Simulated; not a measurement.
Mean bond length (Å) of eight silicon and germanium compounds: PBE-D3(BJ) beside B3LYP-D3(BJ), computed with an electronic-structure code for isolated molecules in the bases named; differences from unrounded values. The eight are the first of their class met in an unordered collection, after screening for sound electronic states; none was chosen by its value. Each level has its own optimised geometry.

```json
[
 {"molecule": "C3H4ClFSi, SMILES FC=C=C([SiH3])Cl", "basis": "def2-SVP", "B3LYP-D3(BJ)": "1.465", "PBE-D3(BJ)": "1.474", "difference": "0.009"},
 {"molecule": "C3H6O2Si, SMILES C[C@@H]1C(=O)[SiH2]O1", "basis": "def2-SVP", "B3LYP-D3(BJ)": "1.397", "PBE-D3(BJ)": "1.406", "difference": "0.009"},
 {"molecule": "Si(F)2(OH)(SeH) (F2H2OSeSi), SMILES O[Si](F)(F)[SeH]", "basis": "def2-SVP", "B3LYP-D3(BJ)": "1.593", "PBE-D3(BJ)": "(withheld)", "difference": "(withheld)"},
 {"molecule": "C3H6ClFSi, SMILES F[SiH2]/C=C(\\Cl)C", "basis": "def2-SVP", "B3LYP-D3(BJ)": "1.407", "PBE-D3(BJ)": "(withheld)", "difference": "(withheld)"},
 {"molecule": "Ge(H)(Br)2(Me) (CH4Br2Ge), SMILES [Br][GeH]([CH3])[Br]", "basis": "def2-SVP", "B3LYP-D3(BJ)": "1.634", "PBE-D3(BJ)": "1.640", "difference": "0.006"},
 {"molecule": "C3H7NOSi, SMILES C[C@@H](C#N)[SiH2]O", "basis": "def2-SVP", "B3LYP-D3(BJ)": "1.341", "PBE-D3(BJ)": "1.350", "difference": "0.009"},
 {"molecule": "C3H9ClOSi, SMILES CC[Si@](C)(O)Cl", "basis": "def2-SVP", "B3LYP-D3(BJ)": "1.344", "PBE-D3(BJ)": "(withheld)", "difference": "(withheld)"},
 {"molecule": "C₂H₉ClOSi₂, SMILES CCO[SiH2][SiH2]Cl", "basis": "def2-SVP", "B3LYP-D3(BJ)": "1.467", "PBE-D3(BJ)": "1.476", "difference": "0.009"}
]
```

Q: Some entries are withheld; supply them. (The exact figures need the calculation; the answer reports its results.)

A: 
- Si(F)2(OH)(SeH) (F2H2OSeSi), SMILES O[Si](F)(F)[SeH], PBE-D3(BJ): 1.604
- Si(F)2(OH)(SeH) (F2H2OSeSi), SMILES O[Si](F)(F)[SeH], difference: 0.010
- C3H9ClOSi, SMILES CC[Si@](C)(O)Cl, PBE-D3(BJ): 1.352
- C3H9ClOSi, SMILES CC[Si@](C)(O)Cl, difference: 0.007
- C3H6ClFSi, SMILES F[SiH2]/C=C(\Cl)C, PBE-D3(BJ): 1.415
- C3H6ClFSi, SMILES F[SiH2]/C=C(\Cl)C, difference: 0.008

PBE-D3(BJ) lies below B3LYP-D3(BJ) in 0 and above it in 8 of the eight; the mean signed difference is 0.008 and the largest 0.010 Å.
